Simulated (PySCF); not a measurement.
H₄Si₂, SMILES [SiH2]=[SiH2].

Geometry optimised at TPSSh-D3(BJ)/def2-TZVP.

These are PySCF 2.14.0 with TPSSh-D3(BJ)/def2-TZVP values and carry that method's errors.

Frequencies are harmonic and unscaled.

```tsv
mode	ν (cm⁻¹)	IR (km/mol)	moving atoms (share of kinetic energy)
1	259	0.0	H 77 %, Si 23 %
2	341	16.1	H 98 %
3	473	20.0	H 93 %
4	537	0.0	H 100 %
5	576	0.0	Si 84 %, H 16 %
6	607	0.0	H 83 %, Si 17 %
7	910	161.4	H 95 %
8	956	0.0	H 92 %
9	2253	91.2	H 98 %
10	2258	0.0	H 98 %
11	2273	0.0	H 95 %
12	2283	113.4	H 95 %
```
